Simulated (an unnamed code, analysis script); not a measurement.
# Integrating the holding field of NaFeAs

For NaFeAs, rebuild E(M) from the holding fields alone, and find where a free run should settle.

Main program and level: unnamed code; PBEsol, PAW set soft_1 (files made for PBE).

### Step 1. Set-up

The structure is tetragonal, space group P4/nmm (No. 129). Conventional cell: a = 3.877 Å, b = 3.877 Å, c = 7.322 Å, α = 90.00°, β = 90.00°, γ = 90.00°. Nearest to Na lie 5 As at 2.94 to 3.14 Å and 4 Fe at 3.26 Å. Nearest to Fe lie 4 As at 2.49 Å and 4 Fe at 2.74 Å and 4 Na at 3.26 Å. Nearest to As lie 4 Fe at 2.49 Å and 5 Na at 2.94 to 3.14 Å. Farther neighbours are not listed.

Structure file:

```cif
data_structure
_symmetry_space_group_name_H-M 'P4/nmm:1'
_symmetry_Int_Tables_number 129
_cell_length_a 3.8768
_cell_length_b 3.8768
_cell_length_c 7.3222
_cell_angle_alpha 90.000
_cell_angle_beta 90.000
_cell_angle_gamma 90.000
_cell_volume 110.05
loop_
_atom_site_label
_atom_site_type_symbol
_atom_site_symmetry_multiplicity
_atom_site_Wyckoff_symbol
_atom_site_fract_x
_atom_site_fract_y
_atom_site_fract_z
_atom_site_occupancy
Na1 Na 2 c 0.00000 0.50000 0.35718 1
Fe1 Fe 2 a 0.00000 0.00000 0.00000 1
As1 As 2 c 0.50000 0.00000 0.21372 1
```

The cell comes from the Materials Project, a database of computed structures, and the real compound, where it exists, may take another one.

The cell of this run holds 6 atoms, 2 of them with a starting moment; values «a cell» refer to the cell of the run in question.

### Step 2. One of the runs

Input file input.yaml:

```yaml
crystal:
  lattice:
    - [3.87676772, 0.0, 0.0]
    - [0.0, 3.87676772, 0.0]
    - [0.0, 0.0, 7.32216623]
  atoms:
    - { symbol: Na, position: [0.0, 0.5, 0.3571843] }
    - { symbol: Na, position: [0.5, 0.0, 0.6428157] }
    - { symbol: Fe, position: [0.0, 0.0, 0.0], spin: 0.336 }
    - { symbol: Fe, position: [0.5, 0.5, 0.0], spin: 0.336 }
    - { symbol: As, position: [0.5, 0.0, 0.21371917] }
    - { symbol: As, position: [0.0, 0.5, 0.78628083] }
magnetization:
  spin_polarized: true
  initial_magnetization: 0.672
  spin_locking: { lock_magnetization: hard }
kpoints:
  mp_grid: { grid: [10, 10, 6] }
hamiltonian:
  xc: pbesol
  pseudopotentials: { kind: paw, paw: { folder: soft_1 }, xc_functional: pbe }
scf:
  occupations: { method: fermi_dirac, width: 0.05 }
  max_iter: 120
  convergence: { dr2_threshold: 1.0e-08 }
  lower_state_search: "off"
basis:
  ecutwfc: 420.0
```

Started as:

```sh
$ dft run input.yaml --threads 1 --pin off --max-ram 2560MiB --backend cpu --events-out ev --progress --plain --runs-dir out
```

Numbers of over 12 decimals in the logs are rounded to 6 here.

Log:

```text
Engine: dft, aarch64-unknown-linux-gnu
Pseudopotentials: kind: paw
Pseudopotential: Na, paw, valence charge 9, recommended cutoff 420 eV (normal), soft_1/Na.paw
Pseudopotential: Fe, paw, valence charge 16, recommended cutoff 420 eV (normal), soft_1/Fe.paw
Pseudopotential: As, paw, valence charge 15, recommended cutoff 420 eV (normal), soft_1/As.paw
Functional definition: PBEsol
[...]
E_nonlocal   = 359.091593
  E_hartree    = 6494.201497
  E_xc         = -430.682501
  E_vxc        = -522.765506  (∫ρ·V_xc dr)
  E_paw        = -7211.945443  (= ΣΔE_a)
  E_vpaw       = -1073.203924  (= ΣTr[D̂ρ^β])
  E_aug_tail   = -0.001872  (compensation charges beyond the density's cutoff)
  E_ewald      = -7393.570718
  E_core_change = 2.400652  (= ΣΔE_core)
  E_smearing   = -0.047909  (= −TS)
  E_closure    = 0.000000  (closes the sum)
  Σ components = -21476.417272   (vs F -21476.417272, Δ=0.00e0)
[key lines of the parts left out:]
SCF converged after 18 iterations
Magnetization: 0.6720 μB (40.3360 up, 39.6640 down)
Free energy (F): -21476.417272 eV
Fermi energy:    9.187098 (↑ 9.108126, ↓ 9.266070) eV
```

It took 76 s on 1 thread of Arm Neoverse V2, shared host; peak memory 0.76 GiB.

### Step 3. The table

The runs differ in the fixed total moment M alone. Energies count from a run without spin. The field is B = (E_F↑ − E_F↓)/2μB.

| M (μB a cell) | E (meV a cell) | B (T) |
| --- | --- | --- |
| 0.672 | -30.44 | -1364 |
| 1.343 | ? | -2430 |
| 2.015 | -209.53 | -2746 |
| 2.686 | -306.66 | -2036 |
| 3.358 | -361.58 | -1052 |
| 4.029 | -391.53 | -527 |
| 4.701 | -403.37 | 93 |
| 5.373 | -368.81 | 1768 |
| 6.044 | -261.66 | 3904 |

Wanted: E at M = 1.343 μB.

### Step 4. The relation

Moving δN electrons from the down to the up channel costs (E_F↑ − E_F↓) δN and raises M by 2 μB δN, so dE/dM = (E_F↑ − E_F↓)/2μB = B, and one tesla is 0.05788 meV per μB. Between neighbours the trapezoid rule gives ΔE ≈ ½ (B₁ + B₂) ΔM × 0.05788:

| from M | to M | ΔE by the rule (meV) | ΔE of the runs (meV) |
| --- | --- | --- | --- |
| 0.672 | 1.343 | -73.69 | ? |
| 1.343 | 2.015 | -100.68 | ? |
| 2.015 | 2.686 | -92.88 | -97.13 |
| 2.686 | 3.358 | -60.06 | -54.92 |
| 3.358 | 4.029 | -30.66 | -29.96 |
| 4.029 | 4.701 | -8.45 | -11.84 |
| 4.701 | 5.373 | 36.18 | 34.57 |
| 5.373 | 6.044 | 110.15 | 107.14 |

So E(1.343) ≈ -30.44 + ½ × (-1364 + -2430) × 0.671 × 0.05788 = -104.1 meV.

### Step 5. Where the field vanishes

B changes sign from negative to positive between 4.029 and 4.701 μB, a minimum of E. Linear interpolation puts B = 0 at M = 4.029 + 527 × 0.672 / 620 = 4.60 μB.

### Step 6. What came out

```json
{
  "predicted energy": "-104 meV",
  "computed energy": "-106 meV",
  "moment at B = 0, by hand and by a free run": "4.60 and 4.65 μB"
}
```

What this shows: The rule predicts -104.1 meV, and the run gave -105.7 meV; the trapezoid rule takes B as linear between the points. A free run settled at 4.65 μB, against 4.60 μB by hand. Only parallel starts were used; spin–orbit coupling and spin fluctuations are left out. Energies are free energies at a smearing of 0.05 eV, and with partly filled levels differences shift, at times strongly, as the smearing goes to zero. In doubt: the program's search for lower states was switched off, so a lower magnetic state than those reached may exist.

[Logs and program files are shortened in this print: banners, set-up blocks, solver, clock and traceback lines can be left out without a mark of their own.]

[Logs are printed without paths, hosts, clocks, repeated set-up lines and the standing remarks that a program may print on its own settings, such as how far it seeks lower states.]

[Hosts, paths, dates, database ids (printed as entryN), source tags and the programs' standing remarks are cut or masked in the printed files.]
